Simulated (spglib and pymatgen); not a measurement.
## Tm2Ni2Sn in P4/mbm

Space group P4/mbm (No. 127); a = b = 7.233 Å, c = 3.592 Å, α = β = γ = 90.00°

```json
[
 {"atom": "Tm", "site": "4h", "symmetry": "m.2m", "x": "0.1730", "y": "0.3270", "z": "0.5000"},
 {"atom": "Ni", "site": "4g", "symmetry": "m.2m", "x": "0.3793", "y": "0.1207", "z": "0.0000"},
 {"atom": "Sn", "site": "2a", "symmetry": "4/m..", "x": "0.0000", "y": "0.0000", "z": "0.0000"}
]
```

In the conventional cell, repeated periodically, the Tm atom at (0.1730, 0.3270, 0.5000) of the first cell is removed; no atom relaxes.

### Question
Which space group has the crystal after this change?

### Answer
Orthorhombic, point group mm2 (order 4, from 16), Pearson symbol oS18. Sites in one of the equivalent settings:

Space group Amm2 (No. 38); a = 3.592 Å, b = c = 10.229 Å, α = β = γ = 90.00°

| atom | site | symmetry | x | y | z |
|---|---|---|---|---|---|
| Tm | 4e | m.. | 0.5000 | 0.3270 | 0.5000 |
| Tm | 2b | mm2 | 0.5000 | 0.5000 | 0.8270 |
| Ni | 4d | m.. | 0.0000 | 0.3793 | 0.0000 |
| Ni | 2a | mm2 | 0.0000 | 0.0000 | 0.1207 |
| Ni | 2a | mm2 | 0.0000 | 0.0000 | 0.8793 |
| Sn | 4d | m.. | 0.0000 | 0.2500 | 0.2500 |

The structure is the DFT-relaxed one (GGA, GGA+U or r2SCAN) of Materials Project entry mp-1095204. By spglib and pymatgen, symprec 0.01 Å.
